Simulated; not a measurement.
Related cells compared by their work function (top / bottom face where they differ).

Cell A: a slab of CaSi2 (R-3m) cut along (0001), 11 atoms, hexagonal cell of 3.84 Å (12.8 Å²), symmetry P-3m1 within 0.02 Å, 16.7 Å thick under 16 Å of vacuum, in-plane vectors held at the crystal's; planes from bottom to top: Si × 2 | Ca | Si × 2 | Ca | Si × 2 | Ca | Si × 2; all atoms within 0.5 Å of the crystal's sites, in a cell too small to show a reconstruction; the host is a cell whose start was taken from, or built on, an entry of a structure database, and that this text hasn't matched to a measured one; spin state with PBE: run without spin, k-point mesh 9×9×1.
```yaml
crystal:
  lattice:
    - [3.84412, 0.00000, 0.00000]
    - [-1.92206, 3.32911, 0.00000]
    - [0.00000, 0.00000, 32.69710]
  atoms:
    - { symbol: Si, position: [0.66667, 0.33333, 0.24537] }
    - { symbol: Si, position: [0.00000, 0.00000, 0.26910] }
    - { symbol: Ca, position: [0.66667, 0.33333, 0.33886] }
    - { symbol: Si, position: [0.33333, 0.66667, 0.40445] }
    - { symbol: Si, position: [0.66667, 0.33333, 0.43404] }
    - { symbol: Ca, position: [0.33333, 0.66667, 0.50000] }
    - { symbol: Si, position: [0.00000, 0.00000, 0.56596] }
    - { symbol: Si, position: [0.33333, 0.66667, 0.59555] }
    - { symbol: Ca, position: [0.00000, 0.00000, 0.66114] }
    - { symbol: Si, position: [0.66667, 0.33333, 0.73090] }
    - { symbol: Si, position: [0.00000, 0.00000, 0.75463] }
```

Cell B: a slab of composition Y3Si8, 11 atoms, hexagonal cell of 3.84 Å (12.8 Å²), symmetry P6/mmm within 0.02 Å, 12.7 Å thick under 16 Å of vacuum, in-plane vectors held at the given values, so it may be strained; planes from bottom to top: Si2 | Y | Si2 | Y | Si2 | Y | Si2; a model cell; spin state with PBE: no moments, k-point mesh 9×9×1.
```yaml
crystal:
  lattice:
    - [3.84200, 0.00000, 0.00000]
    - [-1.92100, 3.32727, 0.00000]
    - [0.00000, 0.00000, 28.42000]
  atoms:
    - { symbol: Si, position: [0.33333, 0.66667, 0.27584] }
    - { symbol: Si, position: [0.66667, 0.33333, 0.27584] }
    - { symbol: Y, position: [0.00000, 0.00000, 0.35638] }
    - { symbol: Si, position: [0.33333, 0.66667, 0.42750] }
    - { symbol: Si, position: [0.66667, 0.33333, 0.42750] }
    - { symbol: Y, position: [0.00000, 0.00000, 0.50000] }
    - { symbol: Si, position: [0.33333, 0.66667, 0.57250] }
    - { symbol: Si, position: [0.66667, 0.33333, 0.57250] }
    - { symbol: Y, position: [0.00000, 0.00000, 0.64362] }
    - { symbol: Si, position: [0.33333, 0.66667, 0.72415] }
    - { symbol: Si, position: [0.66667, 0.33333, 0.72415] }
```

Cell C: a slab of CoSi2 (Fm-3m) cut along (111), 12 atoms, hexagonal cell of 3.79 Å (12.4 Å²), symmetry P-3m1 within 0.02 Å, 10.6 Å thick under 16 Å of vacuum, in-plane vectors held at the crystal's; planes from bottom to top: (Si | Co | Si) × 4; all atoms within 0.5 Å of the crystal's sites, in a cell too small to show a reconstruction; spin state with PBE: no moments, k-point mesh 9×9×1.
```xyz
12
Lattice="3.7898 0.0000 0.0000 -1.8949 3.2820 0.0000 0.0000 0.0000 26.8301" Properties=species:S:1:pos:R:3 pbc="T T T"
Si     1.8949     1.0940     8.1356
Co     0.0000     0.0000     8.8025
Si     0.0000     2.1880     9.5595
Si     0.0000     0.0000    11.0995
Co     0.0000     2.1880    11.8876
Si     1.8949     1.0940    12.6232
Si     0.0000     2.1880    14.2069
Co     1.8949     1.0940    14.9425
Si     0.0000     0.0000    15.7306
Si     1.8949     1.0940    17.2706
Co     0.0000     0.0000    18.0277
Si     0.0000     2.1880    18.6946
```

Cell D: a slab of NiSi2 (Fm-3m) cut along (111), 12 atoms, hexagonal cell of 3.85 Å (12.8 Å²), symmetry P-3m1 within 0.02 Å, 10.8 Å thick under 16 Å of vacuum, in-plane vectors held at the crystal's; planes from bottom to top: (Si | Ni | Si) × 4; all atoms within 0.5 Å of the crystal's sites, in a cell too small to show a reconstruction; spin state with PBE: no moments, k-point mesh 9×9×1.
```xyz
12
Lattice="3.8494 0.0000 0.0000 -1.9247 3.3337 0.0000 0.0000 0.0000 27.0007" Properties=species:S:1:pos:R:3 pbc="T T T"
Si     1.9247     1.1112     8.1090
Ni     0.0000     0.0000     8.8137
Si     0.0000     2.2225     9.5423
Si     0.0000     0.0000    11.1331
Ni     0.0000     2.2225    11.9175
Si     1.9247     1.1112    12.7251
Si     0.0000     2.2225    14.2756
Ni     1.9247     1.1112    15.0832
Si     0.0000     0.0000    15.8676
Si     1.9247     1.1112    17.4584
Ni     0.0000     0.0000    18.1870
Si     0.0000     2.2225    18.8917
```

Plane-wave PAW calculations with the program, its default PAW set, cutoff 420 eV. The structures are at rest with PBE, within the held lattices. Neutral cells; Fermi-Dirac smearing of at most 0.05 eV in the solids, energies taken to zero width. No structure search was made; lower ones may exist. Values are for these cell sizes. The runs are scalar-relativistic, without spin-orbit coupling. A dispersion term ran beside these levels; it doesn't touch the electrons. Vacuum level less Fermi level; the slabs are metallic.

Predict the work function (top / bottom face where they differ) (eV) of each cell with PBE.


```json
[
 {"system": "A", "PBE": "4.74"},
 {"system": "B", "PBE": "4.19"},
 {"system": "C", "PBE": "5.01"},
 {"system": "D", "PBE": "4.55"}
]
```

With PBE the top face's value is lowest for B and highest for C.
